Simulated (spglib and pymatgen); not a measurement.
FeSb$_{3}$: one structure

Space group Im-3 (No. 204); a = b = c = 9.163 Å, α = β = γ = 90.00°

| atom | site | symmetry | x | y | z |
|---|---|---|---|---|---|
| Fe | 8c | .-3. | 0.2500 | 0.2500 | 0.2500 |
| Sb | 24g | m.. | 0.0000 | 0.1581 | 0.3369 |

Task: Compute the powder pattern for Ag Kα radiation (λ = 0.560885 Å).

Result: Simulated powder pattern, Ag Kα, λ = 0.560885 Å (kinematic, ideal powder, no thermal factors, no anomalous dispersion; the 30 strongest lines at most, above 1 %, up to 2θ = 30°):

```tsv
2θ (°)	d (Å)	I/Imax (%)	hkl
4.96	6.480	8.4	(110)
7.02	4.582	3.9	(200)
8.60	3.741	7.7	(211)
11.11	2.898	100	(310)+(301)
13.15	2.449	37	(321)+(312)
14.92	2.160	9.6	(330)+(411)
15.73	2.049	25	(402)+(420)
16.51	1.954	12	(332)
17.25	1.870	18	(422)
17.96	1.797	27	(413)+(431)
20.56	1.572	23	(503)+(433)
21.16	1.527	12	(600)+(442)
21.75	1.487	5.0	(532)+(611)
22.32	1.449	1.9	(620)+(602)
23.43	1.381	6.0	(622)
23.96	1.351	22	(631)+(613)
24.48	1.323	3.7	(444)
25.00	1.296	6.0	(534)+(543)
25.50	1.271	1.9	(604)+(640)
25.99	1.247	5.1	(633)+(721)
26.96	1.203	10	(703)+(730)
27.89	1.164	6.9	(732)+(615)
28.79	1.128	1.2	(741)+(811)
29.24	1.111	6.2	(644)+(820)
29.67	1.095	8.5	(635)+(653)
```

Structure: Materials Project mp-971669, relaxed with DFT. By spglib and pymatgen, symprec 0.01 Å.
